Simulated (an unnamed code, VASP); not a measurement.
# Cross-check of TiGe between VASP and the unnamed code, part 2 of 2

Wanted: the spread between two codes on one cell, functional and k mesh. The cell is invented: As first built, before any earlier steps moved the atoms: it takes the ZrC structure with all of its atoms replaced by other elements, volume scaled by an estimate. It may not be a known or stable phase. The cell comes out of the VASP series on this material, whose earlier steps may have relaxed, scaled or displaced it; both programs get it as it stands.

VASP 6.6.1 and the unnamed code.

So far: Set-up; VASP: band structure, HSE06.

## Step 3: unnamed code: band structure, HSE06

Level of this step: the unnamed code beside VASP: Kohn-Sham DFT, plane waves, HSE06 (unnamed code).

The unnamed code runs on its default PAW (the set named soft_2) files.

The same cell, functional, mesh and smearing now go to the unnamed code, which takes its cutoff from its data sets.

input.yaml reads:

```yaml
crystal:
  lattice:
    - [0.0, 2.593885066, 2.593885066]
    - [2.593885066, 0.0, 2.593885066]
    - [2.593885066, 2.593885066, 0.0]
  atoms:
    - { symbol: Ge, position: [0.0, 0.0, 0.0] }
    - { symbol: Ti, position: [0.5, 0.5, 0.5] }
hamiltonian:
  xc: { exchange: pbe, correlation: pbe, exx: { coeff: 0.25, omega: 0.2 } }
  pseudopotentials: { kind: paw }
kpoints:
  mp_grid: { grid: [5, 5, 5] }
  band_path:
    path:
      - [0.0, 0.0, 0.0]
      - [0.5, 0.0, 0.5]
      - [0.5, 0.2, 0.7]
      - [0.4, 0.35, 0.75]
      - [0.15, 0.15, 0.3]
      - [0.2, 0.2, 0.2]
      - [0.55, 0.4, 0.55]
      - [0.6, 0.25, 0.65]
      - [0.5, 0.25, 0.75]
      - [0.5, 0.5, 0.5]
      - [0.375, 0.375, 0.75]
      - [0.5, 0.0, 0.5]
    npoints: 1
scf:
  occupations: { method: gaussian, width: 0.02 }
  n_extra_bands: 7
output:
  forces: true
  stress: true
  eigenvalues: true
  write_density: true
  write_potential: true
  elf: true
  volumetric_format: npy
```

Launch:

```
$ dft run input.yaml --threads 4 --pin off --max-ram 9216MiB --backend cpu --events-out ev --progress --plain --runs-dir out
```

Numbers of over 12 decimals in the logs are rounded to 6 here.

What it wrote:

```text
Warning: output.stress: scf.convergence.dr2_threshold = 1e-7 eV (the SCF's general default) is looser than the 2e-10 eV advised for a printed stress (1e-10 eV for each atom of the cell: 2). What an SCF threshold leaves in a stress goes as its square root, and in the free energy as the threshold itself, and one threshold admits the most on a small cell: [figures from the program's tests cut] Set scf.convergence.dr2_threshold to 2e-10 eV or tighter. The threshold is an SCF's pass mark: one that does not reach it within its budget of iterations ends unconverged, or closes short of it on a stop that the run arms, and scf.convergence.dr2_threshold's page says what that costs each kind of run
Warning: output.stress: scf.exx.energy_threshold = 1e-6 eV is looser than the 2e-8 eV advised for a stress under a hybrid functional (1e-8 eV for each atom of the cell: 2). Every SCF of the exchange loop can meet its threshold on dr2 while the loop round them stops early: no threshold on dr2 bounds what that leaves in the stress. Set scf.exx.energy_threshold to 2e-8 eV or tighter. The threshold is the loop's pass mark: a loop that does not reach it within its budget of cycles ends unconverged, and scf.exx.energy_threshold's page has the law
scf.n_extra_bands = 7 over 13 filled bands (N_el = 26.0): the run solves 20 bands
Engine: dft, x86_64-unknown-linux-gnu
Pseudopotentials: kind: paw
Pseudopotential: Ge, paw, valence charge 14, recommended cutoff 420 eV (normal), Ge.paw
Pseudopotential: Ti, paw, valence charge 12, recommended cutoff 420 eV (normal), Ti.paw
Functional definition: unnamed
  parameter a_1 = 0.25
  parameter omega_1 = 0.2/angstrom
  exchange = pbe_x + (-a_1)*pbe_x_sr(omega_1) + a_1*exact_x_sr(omega_1)
  correlation = pbe_c
Crystal: 2 atoms, lattice volume = 34.905 Å³
Basis set: ecut = 420 eV, 701 PW (Γ), exchange–correlation on 50×50×50 points (8 copies of the dense FFT grid, shifted against one another)
Bands: 20, of which v1, the nominal top of the filled ones, is band 13 counted from 1 (12 counted from 0)
Symmetry: 48 space group operations
Space group: Fm-3m (ITA 225), of the structure as read, at distance tolerance 3.3e-5 Å
k-points: 10 of 125
Non-local potential: Ge, projectors of the file, l = 0: 2, l = 1: 2, l = 2: 3, l = 3: 1
Non-local potential: Ti, projectors of the file, l = 0: 3, l = 1: 2, l = 2: 3, l = 3: 1
PAW form: soft (Blöchl's): semilocal exchange-correlation on the pseudo side does not see the compensation charge
PAW frozen core: Ge, regenerated for the run's functional, and the local potential with it (the file was generated under x = pbe(κ = 0.804, μ = 0.219515), c = pbe(β = 0.066725))
PAW frozen core: Ti, regenerated for the run's functional, and the local potential with it (the file was generated under x = pbe(κ = 0.804, μ = 0.219515), c = pbe(β = 0.066725))
PAW one-centre angular grid: Ge, 590 points (default); XC on 64 Gauss nodes
PAW one-centre angular grid: Ti, 590 points (default); XC on 64 Gauss nodes
Initial density: superposition of atomic densities (neutral atoms: chi_scale 0, normalization atom), corrected by the library's trained network
Initial wavefunctions: pseudopotential atomic-orbital guess
Functional: x = pbe(κ = 0.804, μ = 0.219515), c = pbe(β = 0.066725), warm-up for x = pbe(κ = 0.804, μ = 0.219515) + 0.25 (exact − pbe) at short range (hse, ω = 0.2 Å⁻¹), c = pbe(β = 0.066725)
SCF iter   1: F=—  HF=-6795.578201 eV  |F-HF|=—  |Δ(HF+E_count)|=         —  Δρ=4.46e-3  dr2=6.82e-3  ethr=1.77e-3  ⟨swp⟩=6.3  Hψ=774  notcnv=0
preconditioner: auto → none  [insulator: Δε(μ)=0.192 eV  Ē_g=19.230 eV  σ=0.020 eV  W_gap=0.75  n_scr=14 (ndim 8)  ℏωp=26.7 eV  f_vac=0.000  D(μ)=4.31/eV (n_scr^D=58)]
SCF iter   2: F=—  HF=-6795.577846 eV  |F-HF|=—  |Δ(HF+E_count)|=   3.55e-4  Δρ=2.35e-3  dr2=1.81e-3  ethr=2.62e-5  ⟨swp⟩=2.8  Hψ=413  notcnv=0
iter 3 solved again at ethr=6.15e-8 eV; its pass at ethr=6.96e-6 eV (dr2=1.60e-5 eV) is discarded
SCF iter   3: F=—  HF=-6795.577729 eV  |F-HF|=—  |Δ(HF+E_count)|=   1.17e-4  Δρ=3.24e-4  dr2=1.61e-5  ethr=6.15e-8  ⟨swp⟩=4.0  Hψ=854  notcnv=0
SCF iter   4: F=—  HF=-6795.577703 eV  |F-HF|=—  |Δ(HF+E_count)|=   2.61e-5  Δρ=9.35e-5  dr2=1.14e-6  ethr=6.15e-8  ⟨swp⟩=4.0  Hψ=450  notcnv=0
SCF iter   5: F=—  HF=-6795.577703 eV  |F-HF|=—  |Δ(HF+E_count)|=   6.83e-7  Δρ=2.22e-5  dr2=1.75e-7  ethr=4.39e-9  ⟨swp⟩=3.0  Hψ=417  notcnv=0
SCF iter   6: F=—  HF=-6795.577703 eV  |F-HF|=—  |Δ(HF+E_count)|=   9.83e-8  Δρ=6.01e-6  dr2=1.46e-8  ethr=6.71e-10  ⟨swp⟩=3.0  Hψ=379  notcnv=0
SCF iter   7: F=-6795.577703 eV  HF=-6795.577703 eV  |F-HF|=9.73e-11  |Δ(HF+E_count)|=   4.39e-9  Δρ=5.63e-7  dr2=5.15e-11  ethr=5.61e-11  ⟨swp⟩=3.0  Hψ=402  notcnv=0
SCF 1 converged in 7 iterations: F = -6795.577703 eV  dr2 = 5.15e-11
  greatest PAW one-centre occupation: 0.999 electrons in one spin orbital (limit 2), on the Ti atom at site 1 (counted from 0), in its partial waves of l = 0
Initial density: handed on by an earlier stage of this run
Initial wavefunctions: those handed on with the density
Functional: x = pbe(κ = 0.804, μ = 0.219515) + 0.25 (exact − pbe) at short range (hse, ω = 0.2 Å⁻¹), c = pbe(β = 0.066725)
[...]
Exchange kernel: α = 0.2500, screened, ω = 0.2000 Å⁻¹, Wigner–Seitz truncation, v(0) = 1120.7764 eV·Å³, q-mesh 5×5×5, nearest image of the exchange supercell L = 18.34 Å, pair-density grid 15×15×15, without the augmentation charges, whose exchange is taken in its separable form by FFT convolution over the k-point mesh (sized by the pseudopotential files, 24×24×24 at the most), smooth part of the exact exchange by density-matrix convolution
Frozen-core exchange: fock
[...]
preconditioner: auto → none  [insulator: Δε(μ)=0.051 eV  Ē_g=9.266 eV  σ=0.020 eV  W_gap=0.75  n_scr=14 (ndim 8)  ℏωp=17.8 eV  f_vac=0.000  D(μ)=4.41/eV (n_scr^D=58)]
[...]
SCF iter  20: F=-6795.867372 eV  HF=-6795.867373 eV  |F-HF|=6.27e-7  |Δ(HF+E_count)|=   1.42e-5  Δρ=5.99e-5  dr2=2.61e-6  ethr=4.70e-10  ⟨swp⟩=4.6  Hψ=671  notcnv=0
SCF iter  21: F=-6795.867377 eV  HF=-6795.867377 eV  |F-HF|=8.61e-8  |Δ(HF+E_count)|=   4.07e-6  Δρ=4.21e-5  dr2=1.71e-6  ethr=4.70e-10  ⟨swp⟩=3.8  Hψ=422  notcnv=0
SCF iter  22: F=-6795.867383 eV  HF=-6795.867383 eV  |F-HF|=7.47e-8  |Δ(HF+E_count)|=   5.97e-6  Δρ=2.67e-5  dr2=4.50e-7  ethr=4.70e-10  ⟨swp⟩=4.3  Hψ=520  notcnv=0
SCF iter  23: F=-6795.867384 eV  HF=-6795.867384 eV  |F-HF|=4.95e-8  |Δ(HF+E_count)|=   1.09e-6  Δρ=1.37e-5  dr2=9.04e-8  ethr=4.00e-10  ⟨swp⟩=3.9  Hψ=559  notcnv=0
SCF 9 converged in 23 iterations: F = -6795.867384 eV  dr2 = 9.04e-8
hybrid outer 1: dexx = +4.639e-3 eV, tail = 1.39e-5 eV
Exchange kernel: α = 0.2500, screened, ω = 0.2000 Å⁻¹, Wigner–Seitz truncation, v(0) = 1120.7764 eV·Å³, q-mesh 5×5×5, nearest image of the exchange supercell L = 18.34 Å, pair-density grid 15×15×15, without the augmentation charges, whose exchange is taken in its separable form by FFT convolution over the k-point mesh (sized by the pseudopotential files, 24×24×24 at the most), smooth part of the exact exchange by density-matrix convolution
Frozen-core exchange: fock
SCF iter   1: F=—  HF=-6795.867387 eV  |F-HF|=—  |Δ(HF+E_count)|=         —  Δρ=3.42e-5  dr2=3.03e-7  ethr=1.21e-7  ⟨swp⟩=2.1  Hψ=403  notcnv=0
preconditioner: auto → none  [insulator: Δε(μ)=0.023 eV  Ē_g=9.279 eV  σ=0.020 eV  W_gap=0.55  n_scr=14 (ndim 8)  ℏωp=17.8 eV  f_vac=0.000  D(μ)=7.44/eV (n_scr^D=136)]
SCF iter   2: F=—  HF=-6795.867387 eV  |F-HF|=—  |Δ(HF+E_count)|=   2.45e-7  Δρ=3.82e-5  dr2=1.04e-6  ethr=1.05e-9  ⟨swp⟩=3.9  Hψ=457  notcnv=0
SCF iter   3: F=—  HF=-6795.867387 eV  |F-HF|=—  |Δ(HF+E_count)|=   6.14e-8  Δρ=1.49e-5  dr2=7.42e-8  ethr=1.05e-9  ⟨swp⟩=3.0  Hψ=361  notcnv=0
SCF iter   4: F=—  HF=-6795.867387 eV  |F-HF|=—  |Δ(HF+E_count)|=   5.47e-8  Δρ=1.02e-5  dr2=4.29e-8  ethr=1.97e-10  ⟨swp⟩=3.2  Hψ=440  notcnv=0
SCF iter   5: F=—  HF=-6795.867387 eV  |F-HF|=—  |Δ(HF+E_count)|=   9.44e-9  Δρ=4.42e-6  dr2=8.09e-9  ethr=1.52e-10  ⟨swp⟩=2.0  Hψ=329  notcnv=0
SCF iter   6: F=-6795.867387 eV  HF=-6795.867387 eV  |F-HF|=2.51e-9  |Δ(HF+E_count)|=  1.66e-10  Δρ=2.19e-6  dr2=3.68e-9  ethr=3.02e-11  ⟨swp⟩=2.1  Hψ=376  notcnv=0
SCF 10 converged in 6 iterations: F = -6795.867387 eV  dr2 = 3.68e-9
  Residual-converged pass: ⟨swp⟩=2.9  Hψ=370  notcnv=0  max |occ|·‖R‖ = 1.6e-6 eV (tolerance 1.8e-6 eV)  dr2=3.81e-9  dr2_onsite=2.58e-10  max |Δocc| = 2.9e-11
hybrid outer 2: dexx = +6.562e-7 eV, tail = 2.50e-8 eV, Δε = 1.08e-3 eV (about 2.26e-4 eV left of the loop's levels)
exact exchange: an outer loop of this run ended on a state whose frontier levels can be filled otherwise, and a further loop was made from that state with electrons moved between them. It converged no lower than the two loops' stops tell apart, in 29 SCF iterations, so its state is not used
at 3 of the mixer's solves, all of them in the SCFs whose states led to this one, it left a direction of its history that read negative out of its fit and stepped the other way along it
NSCF: frozen V_eff on 12 k-points
hybrid SCF converged: 5 outer / 43 inner (+7 warm-up), last move |dexx| = 1.69e-6 eV, tail = 7.94e-9 eV
Stability not checked: this state was not tested for a lower state beside it, because the functional holds exact exchange (a hybrid, or Hartree-Fock), whose exchange loop this test does not read (fock_operator; see scf.lower_state_search)
Free energy (F): -6795.867387 eV
Frozen-core exchange: fock
Harris-Foulkes:  -6795.867387 eV  (|F-HF|=9.28e-11)
Internal energy: -6795.865875 eV  (E = F + TS)
E sigma→0 (E₀):  -6795.866631 eV
Entropy (-TS):   -0.001512 eV (-0.756 meV/atom)
Fermi energy:    12.425277 eV
--- Per-component energies (eV) ---
  E_band       = -327.488550
  E_kinetic    = 383.649028
  E_local      = -2983.240717  (includes V_loc(G=0)·N_el)
  E_nonlocal   = 424.899673
  E_hartree    = 1291.955301
  E_xc         = -140.497956
  E_vxc        = -150.723999  (∫ρ·V_xc dr)
  E_exx        = -94.342468  (= α·E_x^exact, valence–valence)
  E_paw        = -3006.145217  (= ΣΔE_a)
  E_vpaw       = -397.298321  (= ΣTr[D̂ρ^β])
  E_aug_tail   = 0.000336  (compensation charges beyond the density's cutoff)
  E_ewald      = -2671.606986
  E_core_change = -0.536870  (= ΣΔE_core)
  E_smearing   = -0.001512  (= −TS)
  E_closure    = -0.000000  (closes the sum)
  Σ components = -6795.867387   (vs F -6795.867387, Δ=0.00e0)
--- Forces (eV/Å), atoms counted from 1 ---
  atom   1  Ge    -0.00000000     0.00000000    -0.00000000
  atom   2  Ti     0.00000000    -0.00000000     0.00000000
  max |Σ_I F_I| component: 6.48e-29 eV/Å
--- Stress (GPa, compression-positive) ---
       -2.007245       0.000000       0.000000
        0.000000      -2.007245      -0.000000
        0.000000      -0.000000      -2.007245
  P = ⅓ Tr σ = -2.0072 GPa (-20.072 kbar)
--- Band table (eV; the first three rows and the last of 10) ---
  k-point 0: bands = [... 9 lower, 0.1852, 12.8509, 12.8509, 12.9486, 12.9486, 12.9486, 15.9747, 15.9747, ... 3 higher]
  k-point 1: bands = [... 9 lower, 0.9097, 10.9270, 11.5165, 11.5165, 13.4170, 13.4170, 15.1923, 17.7336, ... 3 higher]
  k-point 2: bands = [... 9 lower, 2.7654, 7.3865, 10.2794, 10.2794, 14.3849, 14.3849, 15.2657, 18.8676, ... 3 higher]
  k-point 9: bands = [... 9 lower, 3.3947, 8.2507, 9.4384, 10.2920, 14.2405, 14.7597, 15.0257, 15.4718, ... 3 higher]
```

Run time: 75 s. Hardware: 4 threads of Intel Xeon Platinum 8488C (Sapphire Rapids), shared host; peak memory 0.9 GiB.

## Step 4: Side by side

Known differences besides the PAW data sets themselves: exact exchange at q = 0 is treated differently, which shows on coarse meshes; VASP keeps PBE cores, the unnamed code makes them for the functional; the cutoff is 420 eV in the unnamed code and 410 eV in VASP; VASP takes a coarser grid for exact exchange (PRECFOCK = Fast). Total energies have different zeros and are not compared.

Levels from 3 eV below to 2 eV above the Fermi level differ by 29 meV r.m.s. and 62 meV at most; each VASP level is matched to the nearest of the unnamed code, which flatters the figure a little.

## Step 5: Summary of results

```
r.m.s. difference of levels near the Fermi level (band structure, HSE06) : 29 meV
```

In words: The r.m.s. difference of levels near the Fermi level is 29 meV (band structure, HSE06), within the 80 meV picked in this series as the mark of a large difference. Differences of this kind measure data sets and numerical settings, not the functional's error against experiment.

[Lines on the potential files, build, host, timing and source positions are cut from VASP's logs without a mark.]

[Logs are printed without paths, hosts, clocks, repeated set-up lines and the standing remarks that a program may print on its own settings, such as how far it seeks lower states.]

[Hosts, paths, dates, database ids (printed as entryN), source tags and the programs' standing remarks are cut or masked in the printed files.]
